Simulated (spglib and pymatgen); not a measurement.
The cell below is in an arbitrary setting: basis, origin, orientation and order of atoms are not standard.

```
Rb3Bi
1.0
   15.07613    -3.38235     4.36832
   -2.76386     5.85244    -0.35801
   -4.97445     1.47819     3.88432
Bi Rb
2 6
Cartesian
 -4.34722   2.81999   2.88011
  1.90113   2.35056   5.65200
  3.06030   2.65097   1.61349
  9.30865   2.18154   4.38538
  5.53197   3.98091   4.27272
 -0.53195   1.04139   3.03430
  4.48054  -0.09296   4.47658
 -1.95223   3.78534   0.17125
```

Determine the space group and list the independent atoms.

Hexagonal, point group 6/mmm, Pearson symbol hP8; the primitive cell holds 8 atoms. Sites, in one of the equivalent choices of origin:

Space group P6₃/mmc (No. 194); a = 6.482 Å, b = 6.482 Å, c = 11.479 Å, α = 90.00°, β = 90.00°, γ = 120.00°

```json
[
 {"atom": "Rb", "site": "4f", "symmetry": "3m.", "x": "0.6667", "y": "0.3333", "z": "0.0816"},
 {"atom": "Rb", "site": "2b", "symmetry": "-6m2", "x": "0.0000", "y": "0.0000", "z": "0.2500"},
 {"atom": "Bi", "site": "2c", "symmetry": "-6m2", "x": "0.3333", "y": "0.6667", "z": "0.2500"}
]
```

Structure: Materials Project mp-569095, relaxed with DFT. By spglib and pymatgen, symprec 0.01 Å.
